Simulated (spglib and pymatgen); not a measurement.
Space group Fd-3m, origin choice 1 (No. 227); a = b = c = 7.762 Å, α = β = γ = 90.00°

```
atom  site  symmetry       x       y       z
----  ----  --------  ------  ------  ------
Ce      8b      -43m  0.5000  0.5000  0.5000
Pt     16c      .-3m  0.1250  0.1250  0.1250
```

How many optical modes are there at Γ, of which symmetry, and which show in IR and Raman spectra?

Point group m-3m, 6 atoms in the primitive cell, 18 modes. Γ = T2g + A2u + Eu + 3T1u + T2u. Acoustic: T1u. IR active: 2T1u. Raman active: T2g. Silent: A2u + Eu + T2u. (Labels as in phonopy's character tables, standard setting.)

Coordinates from mp-2109 of the Materials Project (computed, not measured). Analysis: spglib and pymatgen, 0.01 Å.
